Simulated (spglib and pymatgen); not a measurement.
```cif
data_O12Pb6S2
_chemical_formula_sum 'Pb6 S2 O12'
_space_group_name_H-M_alt 'P21/m'
_space_group_IT_number 11
_space_group_name_Hall '-P 2yb'
_cell_length_a 7.18973
_cell_length_b 5.79310
_cell_length_c 8.12099
_cell_angle_alpha 90.000
_cell_angle_beta 102.880
_cell_angle_gamma 90.000
loop_
_atom_site_label
_atom_site_type_symbol
_atom_site_symmetry_multiplicity
_atom_site_Wyckoff_symbol
_atom_site_fract_x
_atom_site_fract_y
_atom_site_fract_z
_atom_site_occupancy
Pb1 Pb 2 e 0.76740 0.25000 0.15470 1
Pb2 Pb 2 e 0.39620 0.25000 0.58400 1
Pb3 Pb 2 e 0.07930 0.75000 0.37430 1
S1 S 2 e 0.29470 0.25000 0.14180 1
O1 O 4 f 0.17830 0.00000 0.62060 1
O2 O 2 e 0.17970 0.25000 0.27500 1
O3 O 2 e 0.16510 0.25000 0.97490 1
O4 O 4 f 0.42010 0.04340 0.16440 1
```

### Question
How many optical modes are there at Γ, of which symmetry, and which show in IR and Raman spectra?

### Answer
Point group 2/m, 20 atoms in the primitive cell, 60 modes. Γ = 18Ag + 12Bg + 12Au + 18Bu. Acoustic: Au + 2Bu. IR active: 11Au + 16Bu. Raman active: 18Ag + 12Bg. Silent: none. (Labels as in phonopy's character tables, standard setting.)

### Question
Which tensor components does the point group allow?

### Answer
| Item | Value |
|---|---|
| Point group | 2/m |
| Centre of inversion | yes |
| Chiral (Sohncke) group | no |
| Spontaneous polarisation | forbidden |
| Dielectric tensor | 4 independent; non-zero ε11, ε22, ε33, ε13 |
| Piezoelectric tensor | all zero |
| Elastic tensor | 13 independent; non-zero C11, C12, C13, C15, C22, C23, C25, C33, C35, C44, C46, C55, C66 |

(Cartesian frame: b along y, a along x; Voigt indices.)

The structure is the DFT-relaxed one (GGA, GGA+U or r2SCAN) of Materials Project entry mp-22023. (spglib and pymatgen; tolerance 0.01 Å.)
